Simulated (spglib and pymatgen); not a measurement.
Simulated powder pattern, Cu Kα1, λ = 1.54056 Å (kinematic, ideal powder, no thermal factors, no anomalous dispersion; the 14 strongest lines at most, above 1 %, up to 2θ = 90°):

```tsv
2θ (°)	I/Imax (%)
31.62	41
32.19	25
32.40	23
33.02	55
33.41	100
35.41	68
36.17	81
45.75	40
46.99	18
49.21	22
49.47	21
52.75	20
53.00	21
57.93	23
```

Q: Pick the candidate that matches the pattern.
A) Co2Te3O8, C2/c (No. 15), a = 12.6968 Å, b = 5.1660 Å, c = 11.5525 Å, α = γ = 90.00°, β = 98.93°
B) Na3GeTe3, P2₁/c (No. 14), a = 8.9134 Å, b = 13.0722 Å, c = 9.0703 Å, α = γ = 90.00°, β = 119.77°
C) Er5(CoTe)2, Cmcm (No. 63), a = 3.8945 Å, b = 15.0176 Å, c = 14.8401 Å, α = β = γ = 90.00°
D) CoGeTe, Pbca (No. 61), a = 6.1658 Å, b = 6.2090 Å, c = 11.1133 Å, α = β = γ = 90.00°

A: D, CoGeTe, Pbca (No. 61), a = 6.1658 Å, b = 6.2090 Å, c = 11.1133 Å, α = β = γ = 90.00°

Other candidates: Na3GeTe3, DFT-relaxed, Materials Project mp-16930; Co2Te3O8, DFT-relaxed, Materials Project mp-18855; Er5(CoTe)2, DFT-relaxed, Materials Project mp-567517.

Structure: Materials Project mp-3715, relaxed with DFT. Analysis: spglib and pymatgen, 0.01 Å.
